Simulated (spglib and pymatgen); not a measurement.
The cell below is in an arbitrary setting: basis, origin, orientation and order of atoms are not standard.

```xyz
11
Lattice="4.1164 0.0000 0.0000 2.0582 -10.5573 6.8829 4.1164 -7.0382 0.0000" Properties=species:S:1:pos:R:3 pbc="T T T"
Ge     2.3209    -7.8525     4.6358
Ge     2.3209    -2.1383     0.7665
Ge     8.4955   -11.3716     3.7801
Ge     6.4373    -6.5285     0.7665
Pd     2.3209    -5.7472     3.1810
Pd     6.4373    -9.9578     3.1810
Pd     4.3791    -9.2662     5.2348
Pd     8.4955   -13.4769     5.2348
Tm     6.4373   -11.3716     5.9246
Tm     4.3791    -7.8525     2.4912
Tm     4.3791    -4.3334     0.7665
```

Task: Find the space group, the conventional cell and the occupied Wyckoff positions.

Result: Orthorhombic, point group mmm, Pearson symbol oI22; the primitive cell holds 11 atoms. Sites, in one of the equivalent choices of origin:

Space group Immm (No. 71); a = 4.1164 Å, b = 7.0382 Å, c = 13.7658 Å, α = β = γ = 90.00°

```
atom  site  symmetry       x       y       z
----  ----  --------  ------  ------  ------
Tm      4j       mm2  0.0000  0.5000  0.1253
Tm      2a       mmm  0.0000  0.0000  0.0000
Ge      4h       m2m  0.0000  0.1881  0.5000
Ge      4i       mm2  0.0000  0.0000  0.2189
Pd      8l       m..  0.0000  0.2991  0.3246
```

Coordinates from mp-9694 of the Materials Project (computed, not measured). (spglib and pymatgen; tolerance 0.01 Å.)
